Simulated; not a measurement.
**Quick settings and what they miss: LiAsF6 (P1, 8 atoms in the cell)**

Self-consistent single point.

```
CELL_PARAMETERS angstrom
      2.44314     1.41055     4.32403
     -2.44314     1.41055     4.32403
      0.00000    -2.82110     4.32403
ATOMIC_POSITIONS crystal
  Li 0.50626 0.49134 0.49719
  As 0.00708 0.00185 0.99089
  F  0.88750 0.64476 0.23473
  F  0.11219 0.35448 0.76798
  F  0.22904 0.88759 0.65753
  F  0.76966 0.11070 0.34585
  F  0.64409 0.23505 0.88955
  F  0.34418 0.77423 0.11629
```

Computed with PBEsol, default PAW files made with PBE (plane waves).

Base settings: basis.ecutwfc = 30.9 Ry; kpoints.mp_grid.grid = 6 6 6; hamiltonian.xc = pbesol; hamiltonian.pseudopotentials = {kind: paw} (the program's default PAW files); scf.occupations.method = fixed.

Tight run (finer mesh or higher cutoff; not a proven limit): basis.ecutwfc: 30.9 Ry → 43.4 Ry; kpoints.mp_grid.grid: 6 6 6 → 9 9 9; scf.convergence.dr2_threshold: default (1e-07 eV) → 1e-09 eV. It gave top of the valence band (on the code's own zero) 0.79 eV; gap on the k-point mesh 5.66 eV; pressure 3.30 GPa; largest force (vector length) 2.313 eV/Å.

Quick runs, as changes from the base:
- A: the base itself
- B: basis.ecutwfc: 30.9 Ry → 24.6 Ry; scf.occupations.method: fixed → methfessel_paxton; scf.occupations.width: default → 0.0147 Ry
- C: kpoints.mp_grid.grid: 6 6 6 → 4 4 4; scf.convergence.dr2_threshold: default (1e-07 eV) → 0.001 eV
- D: basis.ecutwfc: 30.9 Ry → 15.4 Ry; kpoints.mp_grid.grid: 6 6 6 → 8 8 8; hamiltonian.xc: pbesol → lda [LDA (PW92)]
- E: basis.ecutwfc: 30.9 Ry → 24.6 Ry; kpoints.mp_grid.grid: 6 6 6 → 2 2 2; kpoints.mp_grid.shift: default → 0.5 0.5 0.5; scf.convergence.dr2_threshold: default (1e-07 eV) → 0.001 eV
- F: basis.ecutwfc: 30.9 Ry → 15.4 Ry; kpoints.mp_grid.grid: 6 6 6 → 4 4 4; scf.occupations.method: fixed → gaussian; scf.occupations.width: default → 0.02 Ry; scf.convergence.dr2_threshold: default (1e-07 eV) → 0.001 eV
- G: kpoints.mp_grid.grid: 6 6 6 → 2 2 2; hamiltonian.xc: pbesol → b3lyp [B3LYP]
- H: kpoints.mp_grid.grid: 6 6 6 → 2 2 2; hamiltonian.xc: pbesol → hse06 [HSE06]

Dashes: time of A, B, C, D, E, F, under 30 s; energy of D, G, H, another energy zero; count of G, H, another kind of functional, whose work the count does not hold.

Gaps are read on each run's own mesh, which may miss the band edges.

† marks runs with another functional, U, potentials or spin treatment: their distance from the tight run is not a convergence error alone.

The count of work is k-points × plane waves × bands × iterations; it is no time. Core times come from one kind of shared machine and are given to one figure; runs under 30 s give none.

Pressures in the table are the program's without its Pulay estimate, at a fixed set of plane waves; the tight run's value above holds the estimate.

The starting cell comes from a database of computed structures (which also holds hypothetical and non-ambient phases and stackings), without a prior relaxation at this level. Its atoms were displaced at random from the sites of space group no. 148. In the base run, with a pressure of about 3 GPa the cell is away from its equilibrium volume at this level. In the base run, forces exceed 1 eV/Å.

```
run  energy less tight (meV/atom)  pressure less tight (GPa)  largest miss in a force vector (eV/Å)  gap on the mesh less tight (eV)  count of work / tight  core time / tight (rough)
---  ----------------------------  -------------------------  -------------------------------------  -------------------------------  ---------------------  -------------------------
A                             4.9                      -0.84                                  0.003                           -0.002                   0.15                          –
B                           159.6                     -17.77                                  0.080                           -0.002                   0.10                          –
C                             4.8                      -0.82                                  0.003                            0.006                  0.040                          –
D†                              –                    -373.22                                  2.506                           -0.991                   0.15                          –
E                           156.6                     -17.51                                  0.083                            0.398                 0.0031                          –
F                          7091.7                    -360.20                                  2.143                           -0.742                  0.014                          –
G†                              –                      -0.93                                  0.204                            2.642                      –                        0.3
H†                              –                      -3.23                                  0.603                            2.571                      –                        0.3
```

Among the runs at the tight run's level, the energy misses run from 4.8 to 7091.7 meV/atom.

Keys are those of the program.
